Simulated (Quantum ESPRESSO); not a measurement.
# Input and output of a self-consistent single point for CdPd₃ (P1, 4 atoms in the cell) (Quantum ESPRESSO)

Method of the run: PBEsol, GBRV 1.5 ultrasoft (PBESOL) pseudopotentials (plane waves; Quantum ESPRESSO).

Input as run:

```fortran
&CONTROL
 calculation = 'scf',
 outdir = './work',
 pseudo_dir = './',
 tprnfor = .true.,
 tstress = .true.,
/
&SYSTEM
 ibrav = 0,
 nat = 4,
 ntyp = 2,
 ecutwfc = 40,
 ecutrho = 320,
 occupations = 'smearing',
 smearing = 'methfessel-paxton',
 degauss = 0.0073499,
/
&ELECTRONS
 conv_thr = 1.0e-11,
/
ATOMIC_SPECIES
Cd   112.4140  cd_pbesol_v1.uspp.F.UPF
Pd   106.4200  pd_pbesol_v1.4.uspp.F.UPF
ATOMIC_POSITIONS {crystal}
Cd   -0.015509000   -0.022998000   -0.021102000
Pd    0.009021000    0.500796000    0.489456000
Pd    0.492379000    0.011084000    0.510498000
Pd    0.514109000    0.511118000    0.021148000
K_POINTS {automatic}
5 5 5  0 0 0
CELL_PARAMETERS {angstrom}
   3.996970000     0.000000000     0.000000000
   0.000000000     3.996970000     0.000000000
   0.000000000     0.000000000     3.996970000
```

The program printed (abridged):

```
     G-vector sticks info
     --------------------
     sticks:   dense  smooth     PW     G-vecs:    dense   smooth      PW
     Sum        1457     725    221                41851    14771    2373

     bravais-lattice index     =            0
     lattice parameter (alat)  =       7.5532  a.u.
     unit-cell volume          =     430.9127 (a.u.)^3
     number of atoms/cell      =            4
     number of atomic types    =            2
     number of electrons       =        60.00
     number of Kohn-Sham states=           36
     kinetic-energy cutoff     =      40.0000  Ry
     charge density cutoff     =     320.0000  Ry
     scf convergence threshold =      1.0E-11
     mixing beta               =       0.7000
     number of iterations used =            8  plain     mixing
     Exchange-correlation= SLA  PW   PSX  PSC
                           (   1   4  10   8   0   0   0)

     crystal axes: (cart. coord. in units of alat)
               a(1) = (   1.000000   0.000000   0.000000 )
               a(2) = (   0.000000   1.000000   0.000000 )
               a(3) = (   0.000000   0.000000   1.000000 )

     reciprocal axes: (cart. coord. in units 2 pi/alat)
               b(1) = (  1.000000  0.000000  0.000000 )
               b(2) = (  0.000000  1.000000  0.000000 )
               b(3) = (  0.000000  0.000000  1.000000 )

     ./cd_pbesol_v1.uspp.F.UPF
     Pseudo is Ultrasoft + core correction, Zval = 12.0
     Using radial grid of  889 points,  6 beta functions with:
     Q(r) pseudized with  6 coefficients,  rinner =    1.000   1.000   1.000
                                                       1.000   1.000

     ./pd_pbesol_v1.4.uspp.F.UPF
     Pseudo is Ultrasoft + core correction, Zval = 16.0
     Using radial grid of  887 points,  6 beta functions with:
     Q(r) pseudized with  8 coefficients,  rinner =    1.130   1.130   1.130
                                                       1.130   1.130

     atomic species   valence    mass     pseudopotential
     Cd               12.00   112.41400     Cd( 1.00)
     Pd               16.00   106.42000     Pd( 1.00)

     No symmetry found

   Cartesian axes

     site n.     atom                  positions (alat units)
         1        Cd     tau(   1) = (  -0.0155090  -0.0229980  -0.0211020  )
         2        Pd     tau(   2) = (   0.0090210   0.5007960   0.4894560  )
         3        Pd     tau(   3) = (   0.4923790   0.0110840   0.5104980  )
         4        Pd     tau(   4) = (   0.5141090   0.5111180   0.0211480  )

     number of k points=    63  Methfessel-Paxton smearing, width (Ry)=  0.0073
                       cart. coord. in units 2pi/alat
        k(    1) = (   0.0000000   0.0000000   0.0000000), wk =   0.0160000
        k(    2) = (   0.0000000   0.0000000   0.2000000), wk =   0.0320000
        k(    3) = (   0.0000000   0.0000000   0.4000000), wk =   0.0320000
   [... 60 lines left out ...]

     Dense  grid:    41851 G-vectors     FFT dimensions: (  45,  45,  45)

     Smooth grid:    14771 G-vectors     FFT dimensions: (  32,  32,  32)

     Initial potential from superposition of free atoms

     starting charge      57.9999, renormalised to      60.0000

     negative rho (up, down):  2.519E-01 0.000E+00

     Self-consistent Calculation

     iteration #  1     ecut=    40.00 Ry     beta= 0.70
     Davidson diagonalization with overlap
     ethr =  1.00E-02,  avg # of iterations =  2.0

     negative rho (up, down):  2.479E-01 0.000E+00

     total energy              =    -707.32046177 Ry
     estimated scf accuracy    <       5.92607960 Ry

     iteration #  2     ecut=    40.00 Ry     beta= 0.70
     Davidson diagonalization with overlap
     ethr =  9.88E-03,  avg # of iterations =  2.0

     negative rho (up, down):  2.515E-01 0.000E+00

     total energy              =    -708.30433870 Ry
     estimated scf accuracy    <      11.75375000 Ry

     iteration #  3     ecut=    40.00 Ry     beta= 0.70
     Davidson diagonalization with overlap
     ethr =  9.88E-03,  avg # of iterations =  2.0

     negative rho (up, down):  2.527E-01 0.000E+00

     total energy              =    -710.43120843 Ry
     estimated scf accuracy    <       0.27517970 Ry

   [... 9 blocks of this kind left out ...]

     iteration # 13     ecut=    40.00 Ry     beta= 0.70
     Davidson diagonalization with overlap
     ethr =  2.10E-12,  avg # of iterations =  4.4

     negative rho (up, down):  2.531E-01 0.000E+00

     total energy              =    -710.46644168 Ry
     estimated scf accuracy    <          7.6E-11 Ry

     iteration # 14     ecut=    40.00 Ry     beta= 0.70
     Davidson diagonalization with overlap
     ethr =  1.26E-13,  avg # of iterations =  4.5

     negative rho (up, down):  2.531E-01 0.000E+00

     End of self-consistent calculation

          k = 0.0000 0.0000 0.0000 (  1839 PWs)   bands (ev):

   -33.1778 -33.1680 -33.1627 -33.0591 -33.0507 -33.0503 -32.9505 -32.9478
   -32.9443   8.0478   8.0527   8.2263   8.2456   8.2486   8.7371  11.5228
    12.7580  12.7716  12.7875  13.2759  13.3032  15.1046  15.1532  15.1655
    15.8160  15.8238  16.3262  16.6872  16.7161  16.7170  18.6883  18.7340
    18.7632  24.2931  25.2236  25.2601

          k = 0.0000 0.0000 0.2000 (  1831 PWs)   bands (ev):

   -33.1670 -33.1544 -33.1477 -33.0636 -33.0545 -33.0501 -32.9677 -32.9569
   -32.9524   8.1116   8.1638   8.2571   8.3039   8.3093   9.1815  11.7689
    12.7699  12.8801  12.8917  13.0939  13.4919  14.7100  14.7438  15.0710
    15.4753  15.7878  15.9671  15.9862  16.1293  16.7122  17.0601  20.0401
    20.0755  24.3922  25.3043  26.9811

   [... 61 blocks of this kind left out ...]

     the Fermi energy is    16.4203 ev

!    total energy              =    -710.46644168 Ry
     estimated scf accuracy    <          9.6E-12 Ry
     smearing contrib. (-TS)   =       0.00032528 Ry
     internal energy E=F+TS    =    -710.46676696 Ry

     The total energy is F=E-TS. E is the sum of the following terms:
     one-electron contribution =    -162.56877671 Ry
     hartree contribution      =     133.87553683 Ry
     xc contribution           =    -132.57991136 Ry
     ewald contribution        =    -549.19361572 Ry

     convergence has been achieved in  14 iterations

     negative rho (up, down):  2.531E-01 0.000E+00

     Forces acting on atoms (cartesian axes, Ry/au):

     atom    1 type  1   force =     0.02261519    0.03331445    0.02102370
     atom    2 type  2   force =    -0.00391766   -0.00936725    0.00993743
     atom    3 type  2   force =     0.00246919   -0.00250225   -0.01129880
     atom    4 type  2   force =    -0.02116672   -0.02144495   -0.01966233

     Total force =     0.060825     Total SCF correction =     0.000024

     negative rho (up, down):  2.531E-01 0.000E+00
          total   stress  (Ry/bohr**3)                   (kbar)     P=      -30.45
  -0.00016203   0.00005264   0.00001574          -23.84        7.74        2.32
   0.00005264  -0.00022222  -0.00000876            7.74      -32.69       -1.29
   0.00001574  -0.00000876  -0.00023672            2.32       -1.29      -34.82

   JOB DONE.
```

The run converged in 14 iterations.

The starting cell comes from a database of computed structures (which also holds hypothetical and non-ambient phases and stackings), without a prior relaxation at this level. Its atoms were displaced at random from the sites of space group no. 221. Spin polarisation is off. With a pressure of about -3 GPa the cell is away from its equilibrium volume at this level. Forces in this geometry exceed 1 eV/Å.

Cost on one core of a shared machine: roughly 70 s.
